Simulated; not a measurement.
A user runs the unnamed code on Hf₂Pb (Fd-3m, 6 atoms in the cell) and asks whether the run is sound. The aim is a self-consistent single point with DFT, PBE, plane waves, default PAW files.

Input as run:

Input for the unnamed code:
```yaml
# Hf2Pb
crystal:
  lattice:
    - [0.000000, 4.378619, 4.378619]
    - [4.378619, 0.000000, 4.378619]
    - [4.378619, 4.378619, 0.000000]
  atoms:
    - { symbol: Hf, position: [0.125000, 0.125000, 0.125000] }
    - { symbol: Hf, position: [0.625000, 0.125000, 0.125000] }
    - { symbol: Hf, position: [0.125000, 0.625000, 0.125000] }
    - { symbol: Hf, position: [0.125000, 0.125000, 0.625000] }
    - { symbol: Pb, position: [0.750000, 0.750000, 0.750000] }
    - { symbol: Pb, position: [0.500000, 0.500000, 0.500000] }
basis:
  ecutwfc: 65.0
kpoints:
  mp_grid: { grid: [7, 7, 7] }
hamiltonian:
  xc: pbe
  pseudopotentials: { kind: paw }
scf:
  occupations: { method: cold, width: 0.05 }
output:
  forces: true
  eigenvalues: true
  stress: true
```

Log, with long lists cut:

```
WARN basis.ecutwfc = 65 eV is below the records' recommended cutoff, and the density's cutoff is lower with it unless basis.ecutrho_ratio is high enough to …
WARN dft: RAYON_NUM_THREADS=1 ignored (pool sized by the plan → 1); use --threads N
Pseudopotentials: kind: paw
Pseudopotential: Hf, paw, valence charge 26
Pseudopotential: Pb, paw, valence charge 14
Crystal: 6 atoms, lattice volume = 167.896 Å³
Basis set: ecut = 65 eV, 181 PW (Γ), exchange–correlation on 36×36×36 points (8 copies of the dense FFT grid, shifted against one another)
Bands: 80, of which v1, the nominal top of the filled ones, is band 66 counted from 1 (65 counted from 0)
Symmetry: 48 space group operations
Space group: Fd-3m (ITA 227), of the structure as read, at distance tolerance 5.5e-5 Å
k-points: 20 of 343
Initial density: superposition of atomic densities (neutral atoms: chi_scale 0, normalization atom), corrected by the library's trained network
Initial wavefunctions: pseudopotential atomic-orbital guess
Eigensolver: davidson
Functional: x = pbe(κ = 0.804, μ = 0.2195149727645171), c = pbe(β = 0.06672455060314922)
SCF iter   1: F=—  HF=-84668.320721 eV  |F-HF|=—  |Δ(HF+E_count)|=         —  Δρ=2.13e0  dr2=7.12e3  ethr=1.77e-3  ⟨swp⟩=1.0  Hψ=3975  notcnv=0
all-band conjugate gradients solve this SCF's bands
preconditioner: auto → LDOS
SCF iter   2: F=—  HF=-79357.621573 eV  |F-HF|=—  |Δ(HF+E_count)|=    5.31e3  S|Δr|=    0.00e0  Δρ=6.32e-1  dr2=1.31e3  ethr=1.77e-3  ⟨swp⟩=9.7  Hψ=10773  notcnv=0  defer=128
   [... lines left out ...]
SCF iter  14: F=—  HF=-78649.338391 eV  |F-HF|=—  |Δ(HF+E_count)|=   8.98e-7  S|Δr|=    0.00e0  Δρ=3.84e-5  dr2=2.54e-6  ethr=2.55e-10  ⟨swp⟩=2.0  Hψ=2145  notcnv=0
SCF iter  15: F=—  HF=-78649.338390 eV  |F-HF|=—  |Δ(HF+E_count)|=   4.70e-7  S|Δr|=    0.00e0  Δρ=9.71e-6  dr2=1.52e-7  ethr=2.55e-10  ⟨swp⟩=2.0  Hψ=2701  notcnv=0
SCF iter  16: F=-78649.338390 eV  HF=-78649.338390 eV  |F-HF|=3.52e-9  |Δ(HF+E_count)|=   2.57e-8  S|Δr|=    0.00e0  Δρ=2.40e-6  dr2=9.38e-9  ethr=7.58e-11  ⟨swp⟩=4.0  Hψ=4043  notcnv=0
SCF 1 converged in 16 iterations: F = -78649.338390 eV  dr2 = 9.38e-9
Stability not checked (fill_not_monotonic)
Free energy (F): -78649.338390 eV
Internal energy: -78649.339214 eV  (E = F + TS)
E sigma→0 (E₀):  -78649.338665 eV
Entropy (-TS):   0.000823 eV (0.137 meV/atom)
Fermi energy:    14.335058 eV
--- Forces (eV/Å), atoms counted from 1 ---
  atom   1  Hf     0.00000000     0.00000000    -0.00000000
   [... zero for the other atoms too ...]
--- Stress (GPa, compression-positive) ---
     -355.141921      -0.000000      -0.000000
       -0.000000    -355.141921       0.000000
       -0.000000      -0.000000    -355.141921
  P = ⅓ Tr σ = -355.1419 GPa (-3551.419 kbar)
  The stress holds the Pulay correction. Without it, at fixed plane waves, as pw.x and ABINIT print it: P = -14291.4554 GPa
```

### Question
Can these results be used? Check the input.

### Answer
The run is not sound. The fault is a basis or grid far too coarse for these potentials. The error of an incomplete plane-wave basis or grid does not cancel at such settings. To fix it, restore the cutoff that the potentials need and check convergence. The run converged in 16 iterations without an error; against the sound input the free energy rises by 1340 eV/atom and the pressure goes from -7.67 to -355.1 GPa. At a fixed set of plane waves, without the program's Pulay estimate, the pressure is -14291.46 GPa against -7.69 GPa.

An input that runs soundly differs in these lines (not the only fix; some lines may just follow from the change or write a value another way):
```diff
-  ecutwfc: 65.0
+  ecutwfc: 30.9 Ry
-  occupations: { method: cold, width: 0.05 }
+  occupations: { method: cold, width: 0.0037 Ry }
```

With that input, the run converged in 7 iterations: free energy E − TS (on the zero of these files) -86695.8565 eV; Fermi level (on the code's own zero) 14.19 eV; pressure -7.67 GPa (DFT, PBE, plane waves, default PAW files).

On the sound input: the starting cell was generated: these elements placed on a structure prototype, without a prior relaxation; it need not be a known phase or ordering of this composition. Its lattice was rescaled by a random factor within 2.5 % of one. Spin-orbit coupling is off. With a pressure of about -8 GPa the cell is away from its equilibrium volume at this level. The unnamed code's pressure includes its estimate of the finite-basis (Pulay) stress.
